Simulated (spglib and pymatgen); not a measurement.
Simulated powder pattern, Cu Kα, λ = 1.54184 Å (kinematic, ideal powder, no thermal factors, no anomalous dispersion; the 14 strongest lines at most, above 1 %, up to 2θ = 90°):

```tsv
2θ (°)	I/Imax (%)
9.22	47
27.36	20
27.65	25
27.92	35
33.51	31
35.63	34
36.57	23
37.04	40
41.57	51
42.13	100
59.38	50
59.79	25
61.95	38
62.40	19
```

Q: To which candidate does the pattern belong?
A. V4Ag2O11, C2/m (No. 12), a = 15.2260 Å, b = 3.5581 Å, c = 9.4077 Å, α = γ = 90.00°, β = 127.10°
B. Mn3V2O8, Cmce (No. 64), a = 6.1539 Å, b = 11.7253 Å, c = 8.4092 Å, α = β = γ = 90.00°
C. Mn5VO8, C2/m (No. 12), a = 19.4680 Å, b = 6.1871 Å, c = 5.4035 Å, α = γ = 90.00°, β = 99.96°
D. YMnO3, Pnma (No. 62), a = 5.8895 Å, b = 7.4955 Å, c = 5.3362 Å, α = β = γ = 90.00°

A: C, Mn5VO8, C2/m (No. 12), a = 19.4680 Å, b = 6.1871 Å, c = 5.4035 Å, α = γ = 90.00°, β = 99.96°

Other candidates: V4Ag2O11, DFT-relaxed, Materials Project mp-19402; YMnO3, DFT-relaxed, Materials Project mp-20699; Mn3V2O8, DFT-relaxed, Materials Project mp-17899.

The structure is the DFT-relaxed one (GGA, GGA+U or r2SCAN) of Materials Project entry mp-1193782. Worked out with spglib and pymatgen to 0.01 Å.
